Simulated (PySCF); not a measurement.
Gas-phase reaction: 2 SiH₃F ⇌ SiHF₂ + SiH₃ + 2 H

Method: PySCF energies (xtb for GFN2) plus ideal-gas RRHO corrections (1 bar). † marks an energy on the PBE0/def2-TZVP geometry and frequencies; other levels use their own. MP2 and CCSD(T) freeze the core. 6-31G* has spherical d functions here. Open shells (unrestricted): SiHF₂ (multiplicity 2), SiH₃ (multiplicity 2), H (multiplicity 2); the rest are closed-shell singlets. GFN2 has no spin-polarisation term. B3LYP is the form with VWN-RPA correlation. SiHF₂: computed as isolated molecules; such fragments, hydroxides, amides, oligomers or adducts are transient or little studied in the gas. MP2 isn't extrapolated to the basis-set limit; its ΔH°(298 K) is 706.2 kJ in def2-SVP and 732.3 kJ in def2-TZVPP. CCSD(T) isn't extrapolated to the basis-set limit; its ΔH°(298 K) is 730.0 kJ in def2-SVP and 752.8 kJ in def2-TZVPP. The harmonic model lacks anharmonicity and excited electronic states, which grow with temperature; levels with a mode under 35 cm⁻¹ are left out.

```csv
level,"ΔE electronic, kJ","ΔH°(298 K), kJ","ΔS°(298 K), J/K","ΔG°(1000 K), kJ"
B3LYP/6-31G*,782,740,242,484
CCSD(T)/def2-SVP†,771,730,242,475
CCSD(T)/def2-TZVPP†,793,753,242,498
GFN2-xTB,994,958,241,706
M06-2X/def2-TZVP†,779,738,242,483
MP2/def2-TZVPP†,773,732,242,477
r2SCAN/def2-TZVP†,758,717,242,462
ωB97X-V/def2-TZVP†,801,761,242,506
```
ΔH° is lowest at r2SCAN/def2-TZVP† and highest at GFN2-xTB. No reference value is set beside these.
